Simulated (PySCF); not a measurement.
Gas-phase reaction: SeO₂ + 2 OH → H₂Se + 2 O₂

Energies from PySCF (xtb for GFN2), thermal terms from the rigid-rotor harmonic-oscillator model, ideal gas at 1 bar. † marks an energy on the PBE0/def2-TZVP geometry and frequencies; other levels use their own. MP2 and CCSD(T) freeze the core. Open shells (unrestricted): OH (multiplicity 2), O₂ (multiplicity 3); the rest are closed-shell singlets. GFN2 has no spin-polarisation term. Spin-orbit splitting is ignored; it lowers the true energy and changes the entropy of OH. B3LYP is the form with VWN-RPA correlation. Se: all electrons, no relativistic terms. MP2 isn't extrapolated to the basis-set limit. CCSD(T) isn't extrapolated to the basis-set limit. Warning, large T1 diagnostic: SeO₂ (CCSD(T)/def2-SVP†).

```json
[
 {"level": "B3LYP/def2-TZVP†", "ΔH°(298 K), kJ": "5"},
 {"level": "BLYP/def2-TZVP†", "ΔH°(298 K), kJ": "8"},
 {"level": "CCSD(T)/def2-SVP†", "ΔH°(298 K), kJ": "-49"},
 {"level": "GFN2-xTB", "ΔH°(298 K), kJ": "?"},
 {"level": "HF/def2-TZVP†", "ΔH°(298 K), kJ": "?"},
 {"level": "MP2/def2-TZVPP†", "ΔH°(298 K), kJ": "78"},
 {"level": "PBE/def2-SVP", "ΔH°(298 K), kJ": "-95"},
 {"level": "PBE0/def2-TZVP", "ΔH°(298 K), kJ": "?"},
 {"level": "LDA/def2-TZVP†", "ΔH°(298 K), kJ": "?"},
 {"level": "ωB97X-V/def2-TZVP†", "ΔH°(298 K), kJ": "-23"}
]
```

Question: Some entries are withheld; supply them.

Answer: 
- GFN2-xTB, ΔH°(298 K), kJ: 293
- HF/def2-TZVP†, ΔH°(298 K), kJ: -4
- PBE0/def2-TZVP, ΔH°(298 K), kJ: -14
- LDA/def2-TZVP†, ΔH°(298 K), kJ: -44
